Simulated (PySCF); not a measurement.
Gas-phase reaction: 3 C₄H₆ (butadiene) = C₃H₆ (propylene) + 3 C₃H₄ (allene)

Method: PySCF energies plus ideal-gas RRHO corrections (1 bar). Table values come from the NASA 1993 polynomials. † marks an energy on the PBE0/def2-TZVP geometry and frequencies. MP2 freezes the core. All species are closed-shell singlets. MP2 isn't extrapolated to the basis-set limit.

Levels: a) M06-2X/def2-TZVP†; b) MP2/def2-SVP†; c) BLYP/def2-TZVP†.

Q: Order the levels by the distance of their ΔH°(298 K) from the table for this reaction, closest first.

A: b (+17 kJ), a (-33 kJ), c (-66 kJ)

The table gives 262 kJ. The order holds for this reaction alone, and for the 1993 entries, some of which have been revised since.
